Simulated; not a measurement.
## Bands, cutoff and cost in G0W0 for Tl2PbBr5F (vacancy-ordered double perovskite-derived) (I4mm)

How do accuracy and time trade against each other in G0W0 on Tl2PbBr5F (vacancy-ordered double perovskite-derived) (I4mm)?

Main program and level: unnamed code; G0W0 on PBE, plane waves, PAW; PAW set soft_1.

## 1. The starting structure

Symmetry: I4mm, No. 107, tetragonal system. Conventional cell: a = 7.584 Å, b = 7.584 Å, c = 10.379 Å, α = 90.00°, β = 90.00°, γ = 90.00°. Tl has 10 Br at 3.72 to 3.79 Å and 2 F at 3.82 Å nearest. Pb has 1 F at 2.11 Å and 5 Br at 2.73 Å nearest. Nearest to Br lie 1 Pb at 2.73 Å. Nearest to F lie 1 Pb at 2.11 Å. It derives from Tl2PbF6. Farther neighbours and most contacts between anions are not listed.

The structure was relaxed with PBE-D3(BJ). The runs that relaxed it are not among those shown. Spin-orbit coupling is left out unless a step names it.

## 2. 380 empty bands, screening to 68 eV

Now the one-shot GW correction: screening in the RPA, then the self-energy of the levels asked for. This step takes PAW set soft_1 files.

Input file input.yaml:

```yaml
crystal:
  lattice:
    - [-3.7918192888, 3.7918192888, 5.189267534]
    - [3.7918192888, -3.7918192888, 5.189267534]
    - [3.7918192888, 3.7918192888, -5.189267534]
  atoms:
    - { symbol: Tl, position: [0.2444666843, 0.7444666843, 0.5] }
    - { symbol: Tl, position: [0.7444666843, 0.2444666843, 0.5] }
    - { symbol: Pb, position: [-0.0070495512, -0.0070495512, 0.0] }
    - { symbol: Br, position: [0.2476567854, 0.2476567854, 0.5088001527] }
    - { symbol: Br, position: [0.2556202312, 0.2556202312, 0.0] }
    - { symbol: F, position: [0.7894691153, 0.7894691153, 0.0] }
    - { symbol: Br, position: [0.7388566327, 0.7388566327, 0.4911998473] }
    - { symbol: Br, position: [0.7388566327, 0.2476567854, 1.0] }
    - { symbol: Br, position: [0.2476567854, 0.7388566327, 1.0] }
kpoints:
  mp_grid: { grid: [4, 4, 4] }
hamiltonian:
  xc: pbe
  pseudopotentials: { kind: paw, paw: { folder: soft_1 } }
scf:
  occupations: { method: fixed }
gw:
  n_empty_bands: 380
  ecut_chi: 68
  qp_bands: [v3, c3]
  qp_kpoints: band_edges
  screening: { model: contour_deformation }
```

Launch:

```bash
$ dft run input.yaml --threads 2 --pin off --max-ram 92160MiB --backend cuda --events-out ev --progress --plain --runs-dir out --devices 1 --max-vram 13GiB
```

Numbers of over 12 decimals in the logs are rounded to 6 here.

The log of the run:

```text
GPUs: using 1 of 1 available (devices: 1).
Engine: dft, x86_64-unknown-linux-gnu
Pseudopotentials: kind: paw
Pseudopotential: Tl, paw, valence charge 13, recommended cutoff 420 eV (normal), soft_1/Tl.paw
Pseudopotential: Pb, paw, valence charge 14, recommended cutoff 420 eV (normal), soft_1/Pb.paw
Pseudopotential: Br, paw, valence charge 7, recommended cutoff 420 eV (normal), soft_1/Br.paw
Pseudopotential: F, paw, valence charge 7, recommended cutoff 420 eV (normal), soft_1/F.paw
Functional definition: PBE
  parameter kappa = 0.804
  parameter beta = 0.066725
  exchange = pbe_x(kappa = kappa, mu = beta*pi^2/3)
  correlation = pbe_c(beta = beta)
device memory: the entry about to start is reckoned to put 3.1 GiB on a device that reports 45.5 GiB free (of which the cap on the GPU budget leaves the run 13.0 GiB)
GPU FFT provider: cuFFT
GPU libraries: cuBLAS 13.8.2, cuFFT 12.4.0, cuSOLVER 12.3.4
Crystal: 9 atoms, lattice volume = 298.443 Å³
Basis set: ecut = 420 eV, 5849 PW (Γ)
Bands: 50, of which v1, the nominal top of the filled ones, is band 41 counted from 1 (40 counted from 0)
Symmetry: 8 space group operations
Space group: I4mm (ITA 107), of the structure as read, at distance tolerance 6.7e-5 Å
k-points: 13 of 64 (time reversal used)
Non-local potential: Tl, projectors of the file, l = 0: 2, l = 1: 2, l = 2: 2, l = 3: 1
Non-local potential: Pb, projectors of the file, l = 0: 2, l = 1: 2, l = 2: 2, l = 3: 1
Non-local potential: Br, projectors of the file, l = 0: 2, l = 1: 2, l = 2: 2
Non-local potential: F, projectors of the file, l = 0: 2, l = 1: 2, l = 2: 1
PAW form: soft (Blöchl's): semilocal exchange-correlation on the pseudo side does not see the compensation charge
PAW one-centre angular grid: Tl, 590 points (default); XC on 64 Gauss nodes
PAW one-centre angular grid: Pb, 590 points (default); XC on 64 Gauss nodes
PAW one-centre angular grid: Br, 110 points (default); XC on 64 Gauss nodes
PAW one-centre angular grid: F, 110 points (default); XC on 64 Gauss nodes
Initial density: superposition of atomic densities (chi_scale 0.1, normalization cell, long waves kept (reshape's long-wave potential 0.10 eV rms))
Initial wavefunctions: pseudopotential atomic-orbital guess
GPU buffer pool allocated for 125000 grid points (all kernels)
GPU transforms: local potential and band sums: pruned to the plane-wave sphere, on 50×50×50
Functional: x = pbe(κ = 0.804, μ = 0.219515), c = pbe(β = 0.066725)
SCF iter   1: F=—  HF=-49543.278089 eV  |F-HF|=—  |Δ(HF+E_count)|=         —  Δρ=2.28e-1  dr2=2.40e2  ethr=3.10e-3  ⟨swp⟩=5.0  Hψ=2143  notcnv=0  defer=59
preconditioner: auto → Resta (q_TF=auto, 2.200 Å⁻¹)  ε∞=3.6  [insulator: Δε(μ)=0.002 eV  Ē_g=12.042 eV  n_scr=58 (ndim 8)  ℏωp=19.5 eV  f_vac=0.031  ε∞_Penn≈3.6]
SCF iter   2: F=—  HF=-49560.939341 eV  |F-HF|=—  |Δ(HF+E_count)|=    1.77e1  Δρ=1.92e-1  dr2=7.32e1  ethr=3.10e-3  ⟨swp⟩=5.0  Hψ=2468  notcnv=0  defer=81
SCF iter   3: F=—  HF=-49538.267730 eV  |F-HF|=—  |Δ(HF+E_count)|=    2.27e1  Δρ=9.06e-2  dr2=2.15e1  ethr=3.10e-3  ⟨swp⟩=4.0  Hψ=2002  notcnv=0  defer=56
SCF iter   4: F=—  HF=-49530.816753 eV  |F-HF|=—  |Δ(HF+E_count)|=    7.45e0  Δρ=1.22e-2  dr2=7.28e-1  ethr=3.10e-3  ⟨swp⟩=4.0  Hψ=1661  notcnv=0  defer=71
SCF iter   5: F=—  HF=-49530.979883 eV  |F-HF|=—  |Δ(HF+E_count)|=   1.63e-1  Δρ=2.09e-2  dr2=1.47e0  ethr=8.88e-4  ⟨swp⟩=2.0  Hψ=1321  notcnv=0  defer=79
SCF iter   6: F=—  HF=-49530.617786 eV  |F-HF|=—  |Δ(HF+E_count)|=   3.62e-1  Δρ=6.41e-3  dr2=1.91e-1  ethr=8.88e-4  ⟨swp⟩=2.8  Hψ=1331  notcnv=0  defer=67
SCF iter   7: F=—  HF=-49530.577002 eV  |F-HF|=—  |Δ(HF+E_count)|=   4.08e-2  Δρ=2.68e-3  dr2=4.17e-2  ethr=2.33e-4  ⟨swp⟩=2.4  Hψ=941  notcnv=0  defer=67
SCF iter   8: F=—  HF=-49530.567461 eV  |F-HF|=—  |Δ(HF+E_count)|=   9.54e-3  Δρ=1.27e-3  dr2=9.60e-3  ethr=5.09e-5  ⟨swp⟩=2.7  Hψ=883  notcnv=0  defer=88
SCF iter   9: F=—  HF=-49530.565115 eV  |F-HF|=—  |Δ(HF+E_count)|=   2.35e-3  Δρ=6.07e-4  dr2=1.91e-3  ethr=1.17e-5  ⟨swp⟩=3.0  Hψ=860  notcnv=0  defer=90
SCF iter  10: F=—  HF=-49530.564610 eV  |F-HF|=—  |Δ(HF+E_count)|=   5.05e-4  Δρ=7.40e-5  dr2=2.06e-5  ethr=2.33e-6  ⟨swp⟩=2.3  Hψ=1077  notcnv=0  defer=89
SCF iter  11: F=—  HF=-49530.564611 eV  |F-HF|=—  |Δ(HF+E_count)|=   1.52e-6  Δρ=1.37e-5  dr2=9.34e-7  ethr=2.51e-8  ⟨swp⟩=2.0  Hψ=1127  notcnv=0  defer=53
SCF iter  12: F=—  HF=-49530.564612 eV  |F-HF|=—  |Δ(HF+E_count)|=   7.80e-7  Δρ=6.35e-6  dr2=2.09e-7  ethr=1.14e-9  ⟨swp⟩=2.0  Hψ=1143  notcnv=0  defer=53
SCF iter  13: F=-49530.564612 eV  HF=-49530.564612 eV  |F-HF|=1.04e-8  |Δ(HF+E_count)|=   5.17e-9  Δρ=2.20e-6  dr2=2.20e-8  ethr=1.22e-10  ⟨swp⟩=12.5  Hψ=3048  notcnv=0
SCF 1 converged in 13 iterations: F = -49530.564612 eV  dr2 = 2.20e-8
  greatest PAW one-centre occupation: 0.984 electrons in one spin orbital (limit 2), on the Pb atom at site 2 (counted from 0), in its partial waves of l = 2
device memory: the entry about to start is reckoned to put 3.7 GiB (of the 3.8 GiB reckoned in all, the device holds 0.1 GiB already) on a device that reports 46.0 GiB free (of which the cap on the GPU budget leaves the run 12.9 GiB)
NSCF: frozen V_eff on 13 k-points
the band table was solved once the SCF had ended and its energy, with any forces and stress, was formed, with the checks that follow a solve (2736 applications of the Hamiltonian). They found nothing against the state; the energy, forces and stress were not computed again (output.eigenvalues in the input reference)
device memory: the entry about to start is reckoned to put 4.8 GiB on a device that reports 46.1 GiB free (of which the cap on the GPU budget leaves the run 13.0 GiB)
NSCF: frozen V_eff on 13 k-points
G₀W₀ screening: q 1/13
[... further progress lines ...]
device memory: the entry about to start is reckoned to put 1.3 GiB on a device that reports 37.2 GiB free (of which the cap on the GPU budget leaves the run 13.0 GiB)
NSCF: frozen V_eff on 1 k-points
device memory: the entry about to start is reckoned to put 1.3 GiB on a device that reports 37.2 GiB free (of which the cap on the GPU budget leaves the run 13.0 GiB)
NSCF: frozen V_eff on 1 k-points
SCF converged after 13 iterations
Free energy (F): -49530.564612 eV
Harris-Foulkes:  -49530.564612 eV  (|F-HF|=1.04e-8)
Internal energy: -49530.564612 eV  (E = F + TS)
E sigma→0 (E₀):  -49530.564612 eV
Fermi energy:    2.762505 eV
--- Per-component energies (eV) ---
  E_band       = -378.070362
  E_kinetic    = 1673.944623
  E_local      = -5601.511338  (includes V_loc(G=0)·N_el)
  E_nonlocal   = 1287.471246
  E_hartree    = 2069.340180
  E_xc         = -1633.016292
  E_vxc        = -1018.825604  (∫ρ·V_xc dr)
  E_paw        = -42542.714150  (= ΣΔE_a)
  E_vpaw       = -857.826915  (= ΣTr[D̂ρ^β])
  E_aug_tail   = 0.000587  (compensation charges beyond the density's cutoff)
  E_ewald      = -4784.079469
  E_smearing   = -0.000000  (= −TS)
  E_closure    = -0.000000  (closes the sum)
  Σ components = -49530.564612   (vs F -49530.564612, Δ=0.00e0)
--- Band table (eV; the first three rows and the last of 13) ---
  k-point 0: bands = [... 37 lower, 2.3962, 2.6534, 2.6534, 2.7608, 3.1520, 8.0479, 8.0479, 8.3159, ... 5 higher]
  k-point 1: bands = [... 37 lower, 2.3067, 2.3707, 2.3897, 2.6820, 3.9188, 7.0946, 7.6326, 7.7979, ... 5 higher]
  k-point 2: bands = [... 37 lower, 1.8829, 2.1399, 2.3614, 2.7120, 4.4132, 6.3225, 7.0360, 7.4694, ... 5 higher]
  k-point 12: bands = [... 37 lower, 2.2019, 2.2677, 2.3702, 2.7625, 4.2325, 6.1396, 6.8358, 6.8358, ... 5 higher]
--- G₀W₀: contour deformation, 7 samples at zero and on the imaginary axis and 4 off it, 64 q-points, 380 empty bands' worth ---
  eigenvalues of the whole cell's RPA ε∞ on this k-mesh (on a slab, of 1 + 4πα/V) = 5.4418, 5.6623, 5.6623; static W/v taken at q = 0 is 0.178963
  bands read: the sum over 421 bands ends inside a degenerate multiplet in 2 slots, whose members it reads at an even weight; the widest, k=0: bands 421 to 422 (counted from 1) at 1/2 each
  gw.qp_kpoints: band_edges: 13 of 13 stored k-points solved, in 1 pass; an edge of the gap read off the rows below is read off those points alone
  `?` marks the rows in doubt; gw_qp.tsv's column doubts and the gw_qp event give each row's grounds
    ik  band        ε_KS         Σx   Σc(E_QP)       V_xc       Z   E_QP_lin       E_QP  E_QP is
     0    39      2.6534   -19.7962     3.0950   -16.1362  0.6800     2.0552     2.0883  root
     0    40      2.6534   -19.7962     3.0950   -16.1362  0.6800     2.0552     2.0883  root
     0    41      2.7608   -19.9593     3.0374   -16.3159  0.6926     2.1233     2.1547  root
     0    42      3.1520   -14.2423    -1.6736   -16.4043  0.7236     3.6551     3.6404  root
     0    43      8.0479    -7.0060    -3.5926   -11.2276  0.7335     8.7082     8.6770  root
     0    44      8.0479    -7.0060    -3.5926   -11.2276  0.7335     8.7082     8.6770  root
     1    39      2.3707   -19.7472     2.7129   -16.5944  0.6725     1.9087     1.9308  root
     1    40      2.3897   -19.5097     3.1286   -15.7641  0.6801     1.7337     1.7727  root
     1    41      2.6820   -19.8679     3.0879   -16.2127  0.6816     2.0820     2.1147  root
     1    42      3.9188   -14.8851    -1.9173   -17.3384  0.7112     4.4758     4.4548  root
     1    43      7.0946    -6.0207    -3.3651    -9.8710  0.7601     7.6000     7.5798  root
     1    44      7.6326    -6.6078    -3.4572   -10.6500  0.7465     8.2468     8.2175  root
     2    39      2.1399   -19.0050     2.6892   -15.6917  0.6846     1.4750     1.5159  root
     2    40      2.3614   -19.8130     2.7261   -16.6364  0.6741     1.8883     1.9108  root
     2    41      2.7120   -19.9408     3.0731   -16.2954  0.6836     2.1075     2.1398  root
     2    42      4.4132   -14.9564    -2.3639   -17.9434  0.6932     5.0751     5.0362  root
     2    43      6.3225    -5.6001    -3.1968    -9.2077  0.7769     6.7496     6.7333  root
     2    44      7.0360    -5.6179    -3.3478    -9.4843  0.7664     7.5767     7.5546  root
     3    39      2.5766   -19.7269     3.0621   -16.1074  0.6783     1.9859     2.0192  root
     3    40      2.5846   -19.7656     2.9633   -16.2773  0.6780     2.0301     2.0596  root
     3    41      2.6279   -19.8210     2.9866   -16.2475  0.6889     2.0091     2.0409  root
     3    42      3.7173   -14.7761    -1.8227   -17.1170  0.7159     4.2550     4.2356  root
     3    43      7.3298    -6.4488    -3.4347   -10.4153  0.7551     7.8875     7.8616  root
     3    44      7.4037    -6.5974    -3.4257   -10.5599  0.7508     7.9663     7.9405  root
[...]
8    40      2.3773   -19.7816     2.4186   -16.9597  0.6848     1.9540     1.9740  root ?
[...]
11    41      2.4280   -19.4500     2.9449   -15.9673  0.6749     1.8563     1.8902  root
    11    42      4.3230   -15.0893    -2.2895   -18.0026  0.6961     4.9852     4.9468  root
    11    43      6.6267    -6.1340    -3.1864    -9.7775  0.7691     7.1011     7.0837  root
    11    44      6.7862    -6.6882    -3.2246   -10.3841  0.7630     7.2765     7.2575  root
    12    39      2.2677   -19.0557     2.4834   -15.9273  0.6979     1.5872     1.6227  root
    12    40      2.3702   -19.7605     2.4147   -16.9413  0.6846     1.9460     1.9657  root ?
    12    41      2.7625   -19.9902     3.0351   -16.3485  0.6930     2.1245     2.1558  root
    12    42      4.2325   -15.4051    -2.1878   -18.2151  0.6978     4.8925     4.8548  root
    12    43      6.1396    -5.7294    -3.1936    -9.3012  0.7772     6.5498     6.5178  root ?
    12    44      6.8358    -6.3160    -3.1847   -10.0043  0.7656     7.3606     7.3393  root
```

The job ended after 63 s (1 × NVIDIA H100 80GB HBM3 (shared by 6 runs) with 2 threads of AMD EPYC 7R13 (Zen 3), shared host; peak memory 2.2 GiB).

Reading the cycles: dr2 is the Hartree energy of the density residual (eV), the measure of convergence; HF is the Harris–Foulkes estimate of the energy, which meets the free energy F at convergence.

This step gave:

- bands summed: 421
- RPA ε∞ on this mesh (eigenvalues): 5.442, 5.662, 5.662
- plane waves in the screening matrix: 371
- q-points in the mesh: 64
- G0W0 gap on the mesh: 1.485 eV
- k of the valence top: -0.5, -0.5, -0.5
- k of the conduction bottom: 0, 0, 0
- starting gap on the mesh: 0.3895 eV
- Z at the valence top: 0.6930
- Z at the conduction bottom: 0.7236
- least direct G0W0 gap on the computed points: 1.486 eV

The gap on the mesh goes from 0.39 eV to 1.48 eV, a correction of +1.10 eV. Between the two edge states, bare exchange in place of the xc potential would open the gap by 5.80 eV, and correlation takes back 4.71 eV.

## 3. 1502 empty bands, screening to 170 eV

Another rung: the empty bands reach about as high as the screening cutoff, so the two stay in balance.

Edit input.yaml of step 2 so:

```diff
@@ -23,4 +23,4 @@
 gw:
-  n_empty_bands: 380
-  ecut_chi: 68
+  n_empty_bands: 1502
+  ecut_chi: 170.0
   qp_bands: [v3, c3]
```

The log of the run:

```text
GPUs: using 1 of 1 available (devices: 1).
[...]
GPU FFT provider: cuFFT
GPU libraries: cuBLAS 13.8.2, cuFFT 12.4.0, cuSOLVER 12.3.4
Crystal: 9 atoms, lattice volume = 298.443 Å³
Basis set: ecut = 420 eV, 5849 PW (Γ)
Bands: 50, of which v1, the nominal top of the filled ones, is band 41 counted from 1 (40 counted from 0)
Symmetry: 8 space group operations
[...]
k-points: 13 of 64 (time reversal used)
[...]
GPU buffer pool allocated for 125000 grid points (all kernels)
[...]
SCF iter   1: F=—  HF=-49543.278089 eV  |F-HF|=—  |Δ(HF+E_count)|=         —  Δρ=2.28e-1  dr2=2.40e2  ethr=3.10e-3  ⟨swp⟩=5.0  Hψ=2143  notcnv=0  defer=59
[...]
SCF iter  13: F=-49530.564612 eV  HF=-49530.564612 eV  |F-HF|=1.04e-8  |Δ(HF+E_count)|=   5.17e-9  Δρ=2.20e-6  dr2=2.20e-8  ethr=1.22e-10  ⟨swp⟩=12.5  Hψ=3048  notcnv=0
SCF 1 converged in 13 iterations: F = -49530.564612 eV  dr2 = 2.20e-8
[...]
NSCF: frozen V_eff on 13 k-points
[...]
G₀W₀ screening: q 1/13
[... further progress lines ...]
[...]
SCF converged after 13 iterations
Free energy (F): -49530.564612 eV
[...]
Internal energy: -49530.564612 eV  (E = F + TS)
E sigma→0 (E₀):  -49530.564612 eV
Fermi energy:    2.762505 eV
[...]
--- Band table (eV; the first three rows and the last of 13) ---
  k-point 0: bands = [... 37 lower, 2.3962, 2.6534, 2.6534, 2.7608, 3.1520, 8.0479, 8.0479, 8.3159, ... 5 higher]
  k-point 1: bands = [... 37 lower, 2.3067, 2.3707, 2.3897, 2.6820, 3.9188, 7.0946, 7.6326, 7.7979, ... 5 higher]
  k-point 2: bands = [... 37 lower, 1.8829, 2.1399, 2.3614, 2.7120, 4.4132, 6.3225, 7.0360, 7.4694, ... 5 higher]
  k-point 12: bands = [... 37 lower, 2.2019, 2.2677, 2.3702, 2.7625, 4.2325, 6.1396, 6.8358, 6.8358, ... 5 higher]
[...]
0    39      2.6534   -19.7962     2.7244   -16.1362  0.6769     1.6760     1.7178  root
     0    40      2.6534   -19.7962     2.7244   -16.1362  0.6769     1.6760     1.7178  root
     0    41      2.7608   -19.9593     2.6350   -16.3159  0.6894     1.7264     1.7524  root
     0    42      3.1520   -14.2423    -2.0397   -16.4043  0.7176     3.2751     3.2743  root
     0    43      8.0479    -7.0060    -3.8424   -11.2276  0.7323     8.4644     8.4272  root ?
     0    44      8.0479    -7.0060    -3.8424   -11.2276  0.7323     8.4644     8.4272  root ?
     1    39      2.3707   -19.7472     2.3709   -16.5944  0.6675     1.5458     1.5889  root
     1    40      2.3897   -19.5097     2.7679   -15.7641  0.6773     1.3659     1.4120  root
     1    41      2.6820   -19.8679     2.7116   -16.2127  0.6784     1.6990     1.7384  root
     1    42      3.9188   -14.8851    -2.3240   -17.3384  0.7058     4.0492     4.0481  root
[...]
12    41      2.7625   -19.9902     2.6315   -16.3485  0.6897     1.7268     1.7523  root
    12    42      4.2325   -15.4051    -2.5799   -18.2151  0.6914     4.4683     4.4626  root
    12    43      6.1396    -5.7294    -3.3329    -9.3012  0.7768     6.3839     6.3785  root
    12    44      6.8358    -6.3160    -3.3589   -10.0043  0.7647     7.1805     7.1652  root
```

Elapsed: 6.8 min, on 1 × NVIDIA H100 80GB HBM3 (shared by 6 runs) with 2 threads; peak memory 11 GiB; 10 min of CPU time.

Numbers from this step:

| Quantity | Value |
| --- | --- |
| bands summed | 1543 |
| RPA ε∞ on this mesh (eigenvalues) | 5.420, 5.639, 5.639 |
| plane waves in the screening matrix | 1455 |
| q-points in the mesh | 64 |
| G0W0 gap on the mesh | 1.517 eV |
| k of the valence top | 0, 0, -0.5 |
| k of the conduction bottom | 0, 0, 0 |
| starting gap on the mesh | 0.3895 eV |
| Z at the valence top | 0.6804 |
| Z at the conduction bottom | 0.7176 |
| least direct G0W0 gap on the computed points | 1.522 eV |

Against the run with 4×4×4 mesh, 380 empty bands, screening to 68 eV, PAW set soft_1 files, the gap moves by +0.03 eV.

## 4. The runs together

Times are wall times on 1 × NVIDIA H100 80GB HBM3 (shared by 6 runs) with 2 threads of AMD EPYC 7R13 (Zen 3), shared host, good to a factor of about two.

```
 mesh           files            frequency  bands summed  cutoff (eV)  start (eV)  G0W0 (eV)     time  host memory (GiB)
4×4×4  PAW set soft_1  contour deformation           421           68       0.389      1.485     63 s                2.2
4×4×4  PAW set soft_1  contour deformation          1543          170       0.389      1.517  6.8 min                 11
```

The parts of the quasiparticle energy at the two band edges (eV; QP = start + Σx + Σc − Vxc):

```
       run               edge  start      Σx     Σc     Vxc     Z    QP
 421 bands        valence top   2.76  -19.99   3.04  -16.35  0.69  2.16
 421 bands  conduction bottom   3.15  -14.24  -1.67  -16.40  0.72  3.64
1543 bands        valence top   2.71  -19.94   2.69  -16.30  0.68  1.76
1543 bands  conduction bottom   3.15  -14.24  -2.04  -16.40  0.72  3.27
```

 Where G0W0 reorders the edges (1543 bands), the two states listed lie further apart at the start than the starting gap.

## 5. Outcome

```yaml
421_bands_68_ev: 1.485 eV
1543_bands_170_ev: 1.517 eV
mesh_and_start: 4×4×4, PBE
```

From 421 to 1543 bands the gap moves by +0.03 eV while the time grows 6.5-fold. The states at the edges change along the series or lie close to crossing, so no limit is drawn from it. The many-body steps are scalar-relativistic: spin-orbit coupling is not in them.

[Paths, hosts, dates, memory and timing lines, banners, echoed tables and standing remarks are left out of the program output.]

[Logs are printed without paths, hosts, clocks, repeated set-up lines and the standing remarks that a program may print on its own settings, such as how far it seeks lower states.]

[Runs of the session that timed out or met a known fault of the program may be left out.]

[Cells called generated may have been cut or substituted from an entry of the Crystallography Open Database or the Materials Project.]

[Hosts, paths, dates, database ids (printed as entryN), source tags and the programs' standing remarks are cut or masked in the printed files.]
